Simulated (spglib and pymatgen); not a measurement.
Space group P4mm (No. 99); a = 4.439 Å, b = 4.439 Å, c = 11.370 Å, α = 90.00°, β = 90.00°, γ = 90.00°

| atom | site | symmetry | x | y | z |
|---|---|---|---|---|---|
| K | 1b | 4mm | 0.5000 | 0.5000 | 0.5069 |
| Eu | 1a | 4mm | 0.0000 | 0.0000 | 0.9959 |
| Cu | 2c | 2mm. | 0.0000 | 0.5000 | 0.2381 |
| Te | 1a | 4mm | 0.0000 | 0.0000 | 0.3657 |
| Te | 2c | 2mm. | 0.0000 | 0.5000 | 0.7700 |
| Te | 1b | 4mm | 0.5000 | 0.5000 | 0.0924 |

Question: How many optical modes are there at Γ, of which symmetry, and which show in IR and Raman spectra?

Answer: Point group 4mm, 8 atoms in the primitive cell, 24 modes. Γ = 6A1 + 2B1 + 8E. Acoustic: A1 + E. IR active: 5A1 + 7E. Raman active: 5A1 + 2B1 + 7E. Silent: none. (Labels as in phonopy's character tables, standard setting.)

Structure: Materials Project mp-624928, relaxed with DFT. Analysis: spglib and pymatgen, 0.01 Å.
